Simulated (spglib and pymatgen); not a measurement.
BaPbO₃ structure problem

```cif
data_Ba2O6Pb2
_chemical_formula_sum 'Ba2 Pb2 O6'
_space_group_name_H-M_alt 'P 1'
_space_group_IT_number 1
_cell_length_a 6.15037
_cell_length_b 6.15037
_cell_length_c 6.13111
_cell_angle_alpha 119.766
_cell_angle_beta 119.766
_cell_angle_gamma 89.750
loop_
_space_group_symop_operation_xyz
  'x, y, z'
loop_
_atom_site_label
_atom_site_type_symbol
_atom_site_fract_x
_atom_site_fract_y
_atom_site_fract_z
_atom_site_occupancy
Ba1 Ba 0.74351 0.74351 0.99458 1
Ba2 Ba 0.25649 0.25649 0.00542 1
Pb1 Pb 0.50000 0.00000 0.50000 1
Pb2 Pb 0.00000 0.50000 0.50000 1
O1 O 0.18043 0.18043 0.43897 1
O2 O 0.81957 0.81957 0.56103 1
O3 O 0.71243 0.28757 0.00000 1
O4 O 0.28757 0.71243 0.00000 1
O5 O 0.70687 0.29313 0.50000 1
O6 O 0.29313 0.70687 0.50000 1
```

Question: Reduce this cell to its standard setting and name the space group.

Answer: Monoclinic, point group 2/m, Pearson symbol mS20; the primitive cell holds 10 atoms. Sites, in one of the equivalent choices of origin:

Space group C2/m (No. 12); a = 8.7169 Å, b = 8.6790 Å, c = 6.1311 Å, α = 90.00°, β = 134.47°, γ = 90.00°

| atom | site | symmetry | x | y | z |
|---|---|---|---|---|---|
| Ba | 4i | m | 0.2565 | 0.0000 | 0.0054 |
| Pb | 4f | -1 | 0.2500 | 0.2500 | 0.5000 |
| O | 4i | m | 0.1804 | 0.0000 | 0.4390 |
| O | 4g | 2 | 0.0000 | 0.2876 | 0.0000 |
| O | 4h | 2 | 0.5000 | 0.2069 | 0.5000 |

Coordinates from mp-20461 of the Materials Project (computed, not measured). (spglib and pymatgen; tolerance 0.01 Å.)
